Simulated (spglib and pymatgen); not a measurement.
Space group P4₂/mbc (No. 135); a = 8.226 Å, b = 8.226 Å, c = 5.624 Å, α = 90.00°, β = 90.00°, γ = 90.00°

```json
[
 {"atom": "Ni", "site": "4d", "symmetry": "2.22", "x": "0.0000", "y": "0.5000", "z": "0.2500"},
 {"atom": "As", "site": "8h", "symmetry": "m..", "x": "0.1703", "y": "0.1828", "z": "0.0000"},
 {"atom": "O", "site": "8g", "symmetry": "..2", "x": "0.3188", "y": "0.1812", "z": "0.2500"},
 {"atom": "O", "site": "8h", "symmetry": "m..", "x": "0.1375", "y": "0.3920", "z": "0.0000"}
]
```

Question: Generate every atomic position in the conventional cell.

Answer: 28 atoms, in fractional coordinates:

```tsv
atom	x	y	z
Ni	0.0000	0.5000	0.2500
Ni	0.0000	0.5000	0.7500
Ni	0.5000	0.0000	0.2500
Ni	0.5000	0.0000	0.7500
As	0.1703	0.1828	0.0000
As	0.1828	0.8297	0.5000
As	0.3172	0.3297	0.5000
As	0.3297	0.6828	0.0000
As	0.6703	0.3172	0.0000
As	0.6828	0.6703	0.5000
As	0.8172	0.1703	0.5000
As	0.8297	0.8172	0.0000
O	0.1812	0.6812	0.2500
O	0.1812	0.6812	0.7500
O	0.3188	0.1812	0.2500
O	0.3188	0.1812	0.7500
O	0.6812	0.8188	0.2500
O	0.6812	0.8188	0.7500
O	0.8188	0.3188	0.2500
O	0.8188	0.3188	0.7500
O	0.1080	0.3625	0.5000
O	0.1375	0.3920	0.0000
O	0.3625	0.8920	0.0000
O	0.3920	0.8625	0.5000
O	0.6080	0.1375	0.5000
O	0.6375	0.1080	0.0000
O	0.8625	0.6080	0.0000
O	0.8920	0.6375	0.5000
```

Structure: Materials Project mp-1096784, relaxed with DFT. By spglib and pymatgen, symprec 0.01 Å.
